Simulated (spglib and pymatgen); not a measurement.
# LiTl: a form to analyse

LiTl: orthorhombic, a = 12.6990 Å, b = 10.6913 Å, c = 8.1330 Å, α = 90.00°, β = 90.00°, γ = 90.00°.

Give the spacings of the planes (-1 2 0) and (332) and the angle between them.

d(-1 2 0) = 4.927 Å, d(332) = 2.264 Å, angle between normals 67.8°; both lie in the zone [4 2 -9].

Compute d for (203) and (-2 3 0) and their interplanar angle.

d(203) = 2.493 Å, d(-2 3 0) = 3.108 Å, angle between normals 101.1°; both lie in the zone [-3 -2 2].

Give the spacings of the planes (2 -1 -1) and (-1 1 0) and the angle between them.

d(2 -1 -1) = 4.533 Å, d(-1 1 0) = 8.179 Å, angle between normals 141.6°; both lie in the zone [111].

The structure is the DFT-relaxed one (GGA, GGA+U or r2SCAN) of Materials Project entry mp-1191883. By spglib and pymatgen, symprec 0.01 Å.
